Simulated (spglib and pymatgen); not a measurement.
Space group Pm-3m (No. 221); a = b = c = 4.1792 Å, α = β = γ = 90.00°

| atom | site | symmetry | x | y | z |
|---|---|---|---|---|---|
| Tb | 1a | m-3m | 0.0000 | 0.0000 | 0.0000 |
| B | 1b | m-3m | 0.5000 | 0.5000 | 0.5000 |
| Rh | 3c | 4/mm.m | 0.0000 | 0.5000 | 0.5000 |

**Question.** How many optical modes are there at Γ, of which symmetry, and which show in IR and Raman spectra?

**Answer.** Point group m-3m, 5 atoms in the primitive cell, 15 modes. Γ = 4T1u + T2u. Acoustic: T1u. IR active: 3T1u. Raman active: none. Silent: T2u. (Labels as in phonopy's character tables, standard setting.)

The structure is the DFT-relaxed one (GGA, GGA+U or r2SCAN) of Materials Project entry mp-3869. Worked out with spglib and pymatgen to 0.01 Å.
